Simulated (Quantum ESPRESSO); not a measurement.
The steps of a band-structure calculation for Sr3SbP (P1, 5 atoms in the cell) with Quantum ESPRESSO.

Level of theory: PBEsol, GBRV 1.5 ultrasoft (PBESOL) pseudopotentials (plane waves; Quantum ESPRESSO).

Step 1 (scf):

```fortran
&control
   calculation = 'scf'
   prefix = 'pwscf'
   outdir = './out'
   pseudo_dir = './'
   tprnfor = .true.
   tstress = .true.
/
&system
   ibrav = 0
   nat = 5
   ntyp = 3
   ecutwfc = 40
   ecutrho = 200
   occupations = 'smearing'
   smearing = 'gauss'
   degauss = 0.0036749
   nbnd = 37
/
&electrons
   conv_thr = 1.0d-10
/
ATOMIC_SPECIES
Sr    87.6200  sr_pbesol_v1.uspp.F.UPF
Sb   121.7600  sb_pbesol_v1.4.uspp.F.UPF
P     30.9738  p_pbesol_v1.5.uspp.F.UPF
ATOMIC_POSITIONS bohr
Sr   -0.00556452    5.42523866    5.32522906
Sr    5.44796318    0.01591259    5.40866440
Sr    5.45993830    5.44188884    0.03600129
Sb   -0.04270475   -0.03515522    0.06813018
P     5.41092058    5.42266791    5.43251701
K_POINTS automatic
3 3 3  0 0 0
CELL_PARAMETERS angstrom
   5.74000000     0.00000000     0.00000000
   0.00000000     5.74000000     0.00000000
   0.00000000     0.00000000     5.74000000
```

Step 2 (bands):

```fortran
&control
   calculation = 'bands'
   prefix = 'pwscf'
   outdir = './out'
   pseudo_dir = './'
   verbosity = 'high'
/
&system
   ibrav = 0
   nat = 5
   ntyp = 3
   ecutwfc = 40
   ecutrho = 200
   occupations = 'smearing'
   smearing = 'gauss'
   degauss = 0.0036749
   nbnd = 37
/
&electrons
   conv_thr = 1.0d-10
   startingwfc = 'random'
   diago_thr_init = 1.0d-6
   diagonalization = 'cg'
/
ATOMIC_SPECIES
Sr    87.6200  sr_pbesol_v1.uspp.F.UPF
Sb   121.7600  sb_pbesol_v1.4.uspp.F.UPF
P     30.9738  p_pbesol_v1.5.uspp.F.UPF
ATOMIC_POSITIONS bohr
Sr   -0.00556452    5.42523866    5.32522906
Sr    5.44796318    0.01591259    5.40866440
Sr    5.45993830    5.44188884    0.03600129
Sb   -0.04270475   -0.03515522    0.06813018
P     5.41092058    5.42266791    5.43251701
K_POINTS crystal_b
8
  0.00000000   0.00000000   0.00000000   5  ! G
  0.00000000   0.50000000   0.00000000   5  ! X
  0.50000000   0.50000000   0.00000000   8  ! M
  0.00000000   0.00000000   0.00000000   9  ! G
  0.50000000   0.50000000   0.50000000   8  ! R
  0.00000000   0.50000000   0.00000000   1  ! X
  0.50000000   0.50000000   0.00000000   5  ! M
  0.50000000   0.50000000   0.50000000   1  ! R
CELL_PARAMETERS angstrom
   5.74000000     0.00000000     0.00000000
   0.00000000     5.74000000     0.00000000
   0.00000000     0.00000000     5.74000000
```

Step 3 (bands.x):

```fortran
&bands
   prefix = 'pwscf'
   outdir = './out'
   filband = 'bands.dat'
   lsym = .false.
/
```

Output of bands (abridged):

```
     Atomic positions and unit cell read from directory:
     ./out/pwscf.save/
     G-vector sticks info
     --------------------
     sticks:   dense  smooth     PW     G-vecs:    dense   smooth      PW
     Sum        1885    1481    437                61205    43507    6859

     bravais-lattice index     =            0
     lattice parameter (alat)  =      10.8470  a.u.
     unit-cell volume          =    1276.2398 (a.u.)^3
   [... lines left out ...]
   [... 39 lines left out ...]

     Dense  grid:    61205 G-vectors     FFT dimensions: (  50,  50,  50)

     Smooth grid:    43507 G-vectors     FFT dimensions: (  45,  45,  45)

     The potential is recalculated from file :
     ./out/pwscf.save/charge-density

     negative rho (up, down):  1.948E-01 0.000E+00

     Band Structure Calculation
     CG style diagonalization

     ethr =  1.00E-06,  avg # of iterations = 31.1

     End of band structure calculation

          k = 0.0000 0.0000 0.0000 (  5449 PWs)   bands (ev):

   -29.3318 -29.3011 -29.2992 -21.5422 -21.5421 -21.5419 -21.5414 -21.5413
   -11.5100 -11.5091 -11.5089 -11.3802 -11.3792 -11.3789 -11.2459 -11.2444
   -11.2439  -3.2827  -1.7146   4.9862   4.9869   4.9879   6.1385   6.1413
     6.1421   6.4017   6.8332   6.8410   7.2168   7.2189   7.2253  10.0940
    10.0944  10.0973  10.3817  10.3869  12.3789

          k = 0.0000 0.1000 0.0000 (  5462 PWs)   bands (ev):

   -29.3311 -29.3014 -29.2996 -21.5422 -21.5421 -21.5419 -21.5414 -21.5413
   -11.5065 -11.5057 -11.5048 -11.3812 -11.3802 -11.3791 -11.2536 -11.2480
   -11.2465  -3.2481  -1.7061   4.8204   4.9841   4.9854   5.6498   6.0167
     6.0178   6.7233   6.8969   7.1385   7.2421   7.4075   7.4171  10.0083
    10.1394  10.1415  10.3925  10.5123  12.0424

   [... 40 blocks of this kind left out ...]
```

Output of bands.x (abridged):

```
     Reading xml data from directory:

     ./out/pwscf.save/

     G-vector sticks info
     --------------------
     sticks:   dense  smooth     PW     G-vecs:    dense   smooth      PW
     Sum        1885    1481    437                61205    43507    6859

     negative rho (up, down):  1.948E-01 0.000E+00
     Reading collected, re-writing distributed wavefunctions
     high-symmetry point:  0.0000 0.0000 0.0000   x coordinate   0.0000
     high-symmetry point:  0.0000 0.5000 0.0000   x coordinate   0.5000
     high-symmetry point:  0.5000 0.5000 0.0000   x coordinate   1.0000
     high-symmetry point:  0.0000 0.0000 0.0000   x coordinate   1.7071
     high-symmetry point:  0.5000 0.5000 0.5000   x coordinate   2.5731
     high-symmetry point:  0.0000 0.5000 0.0000   x coordinate   3.2802
     high-symmetry point:  0.5000 0.5000 0.0000   x coordinate   3.2802
     high-symmetry point:  0.5000 0.5000 0.5000   x coordinate   3.7802

     Plottable bands (eV) written to file bands.dat.gnu
     Bands written to file bands.dat

   JOB DONE.
```

The gap along the path is 0.26 eV.

The starting cell comes from a database of computed structures (which also holds hypothetical and non-ambient phases and stackings), without a prior relaxation at this level. Its atoms were displaced at random from the sites of space group no. 221. Spin-orbit coupling is off.
